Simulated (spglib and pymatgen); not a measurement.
Space group Cm (No. 8); a = 12.6171 Å, b = 3.8108 Å, c = 11.4993 Å, α = γ = 90.00°, β = 104.89°

```tsv
atom	site	symmetry	x	y	z
Y	2a	m	0.3076	0.0000	0.2043
Y	2a	m	0.1933	0.5000	0.8017
Y	2a	m	0.0002	0.0000	0.0053
Y	2a	m	0.3864	0.5000	0.5679
Mg	2a	m	0.1144	0.0000	0.4216
S	2a	m	0.2563	0.0000	0.6405
S	2a	m	0.2329	0.5000	0.3529
S	2a	m	0.1611	0.5000	0.0507
S	2a	m	0.3402	0.0000	0.9485
S	2a	m	0.4647	0.5000	0.2240
S	2a	m	0.0377	0.0000	0.7849
S	2a	m	0.0053	0.5000	0.4978
```

Question: Describe the stacking of atomic layers parallel to (001) and the surface mesh of an ideal cut.

Answer: Surface mesh 3.811 Å × 6.590 Å, angle 106.8°, area 24.04 Å². The stacking repeats (up to a lateral shift) every 11.113 Å. Layers (atoms within 0.1 Å grouped), per mesh:

```tsv
layer	height (Å)	atoms	gap to next (Å)
1	0.00	Y	0.22
2	0.22	S	1.43
3	1.65	S	0.76
4	2.41	Mg	0.85
5	3.26	S	0.78
6	4.04	Y	0.81
7	4.85	S	1.60
8	6.45	S	0.19
9	6.64	Y	1.63
10	8.27	S	0.63
11	8.90	Y	0.50
12	9.41	S	1.71
```

Structure: Materials Project mp-1216098, relaxed with DFT. (spglib and pymatgen; tolerance 0.01 Å.)
